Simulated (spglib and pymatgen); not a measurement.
The cell below is in an arbitrary setting: basis, origin, orientation and order of atoms are not standard.

```yaml
crystal:
  lattice:
    - [-1.84662, -0.24119, -2.21052]
    - [-3.05760, 1.22517, 2.42058]
    - [2.58161, 4.12601, 1.17265]
  atoms:
    - { symbol: Co, position: [0.75513, 0.22955, 0.22356] }
    - { symbol: Co, position: [0.25513, 0.72955, 0.72356] }
    - { symbol: V, position: [0.75513, 0.22955, 0.72356] }
    - { symbol: V, position: [0.25513, 0.72955, 0.22356] }
```

Task: Determine the space group and list the independent atoms.

Result: Cubic, point group m-3m, Pearson symbol cP2, CsCl type structure; the primitive cell holds 2 atoms. Sites, in one of the equivalent choices of origin:

Space group Pm-3m (No. 221); a = b = c = 2.8904 Å, α = β = γ = 90.00°

```csv
atom,site,symmetry,x,y,z
V,1a,m-3m,0.0000,0.0000,0.0000
Co,1b,m-3m,0.5000,0.5000,0.5000
```

Coordinates from mp-1002109 of the Materials Project (computed, not measured). (spglib and pymatgen; tolerance 0.01 Å.)
